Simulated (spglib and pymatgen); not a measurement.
Space group Pmm2 (No. 25); a = 3.206 Å, b = 5.028 Å, c = 5.349 Å, α = β = γ = 90.00°

```csv
atom,site,symmetry,x,y,z
Mg,1a,mm2,0.0000,0.0000,0.6693
Mg,1b,mm2,0.0000,0.5000,0.3304
Mg,1d,mm2,0.5000,0.5000,0.8332
Cd,1c,mm2,0.5000,0.0000,0.1671
```

The cell is strained by +3 % along [111]; perpendicular directions and fractional coordinates are kept.

Problem. Which space group has the crystal after this change?

Solution. Triclinic, point group 1 (order 1, from 4), Pearson symbol aP4. Sites in one of the equivalent settings:

Space group P1 (No. 1); a = 3.2218 Å, b = 5.0884 Å, c = 5.4216 Å, α = 88.57°, β = 89.08°, γ = 89.14°

| atom | site | symmetry | x | y | z |
|---|---|---|---|---|---|
| Mg | 1a | 1 | 0.0000 | 0.0000 | 0.6693 |
| Mg | 1a | 1 | 0.0000 | 0.5000 | 0.3304 |
| Mg | 1a | 1 | 0.5000 | 0.5000 | 0.8332 |
| Cd | 1a | 1 | 0.5000 | 0.0000 | 0.1671 |

Coordinates from mp-1016237 of the Materials Project (computed, not measured). By spglib and pymatgen, symprec 0.01 Å.
